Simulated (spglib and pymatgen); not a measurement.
# LaAlNi in Pnma

Space group Pnma (No. 62); a = 7.1603 Å, b = 4.1958 Å, c = 15.8812 Å, α = β = γ = 90.00°

```json
[
 {"atom": "La", "site": "4c", "symmetry": ".m.", "x": "0.1443", "y": "0.2500", "z": "0.9387"},
 {"atom": "La", "site": "4c", "symmetry": ".m.", "x": "0.0119", "y": "0.2500", "z": "0.7230"},
 {"atom": "Al", "site": "4c", "symmetry": ".m.", "x": "0.1732", "y": "0.2500", "z": "0.1449"},
 {"atom": "Al", "site": "4c", "symmetry": ".m.", "x": "0.0090", "y": "0.2500", "z": "0.4405"},
 {"atom": "Ni", "site": "4c", "symmetry": ".m.", "x": "0.2003", "y": "0.2500", "z": "0.5728"},
 {"atom": "Ni", "site": "4c", "symmetry": ".m.", "x": "0.2697", "y": "0.2500", "z": "0.3200"}
]
```

All La atoms are moved by 0.15 Å along [110], the rest is kept.

Q: What space group results, and how do the sites split?

A: Monoclinic, point group m (order 2, from 8), Pearson symbol mP24. Geometry alone; nothing is said of energy. Sites in one of the equivalent settings:

Space group Pc (No. 7); a = 4.1958 Å, b = 15.8812 Å, c = 7.1603 Å, α = 90.00°, β = 90.00°, γ = 90.00°

| atom | site | symmetry | x | y | z |
|---|---|---|---|---|---|
| La | 2a | 1 | 0.7319 | 0.3113 | 0.3377 |
| La | 2a | 1 | 0.2319 | 0.1887 | 0.6262 |
| La | 2a | 1 | 0.7319 | 0.5270 | 0.4701 |
| La | 2a | 1 | 0.2319 | 0.0270 | 0.9938 |
| Al | 2a | 1 | 0.7500 | 0.1051 | 0.3268 |
| Al | 2a | 1 | 0.2500 | 0.6051 | 0.1732 |
| Al | 2a | 1 | 0.7500 | 0.1905 | 0.9910 |
| Al | 2a | 1 | 0.2500 | 0.3095 | 0.0090 |
| Ni | 2a | 1 | 0.7500 | 0.6772 | 0.2997 |
| Ni | 2a | 1 | 0.2500 | 0.1772 | 0.2003 |
| Ni | 2a | 1 | 0.7500 | 0.0700 | 0.7303 |
| Ni | 2a | 1 | 0.2500 | 0.4300 | 0.2697 |

The structure is the DFT-relaxed one (GGA, GGA+U or r2SCAN) of Materials Project entry mp-1211364. By spglib and pymatgen, symprec 0.01 Å.
